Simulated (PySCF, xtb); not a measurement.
FH₅O₂Si₂, SMILES O[Si@@H](F)O[SiH3].

GFN2-xTB in xtb at its own geometry gives an orbital gap of 6.35 eV and a dipole moment of 1.56 D.

The structure is a stationary point at B3LYP-D3(BJ)/def2-SVP. The structure was generated by enumeration; whether it is a known compound was not checked. One conformer was computed; it need not be the lowest.

What does PBE/def2-TZVP run with PySCF give? (An estimate is asked for; the answer gives what the named calculation found.)

gap 6.76 eV (levels -7.67 and -0.91 eV), dipole 1.41 D.
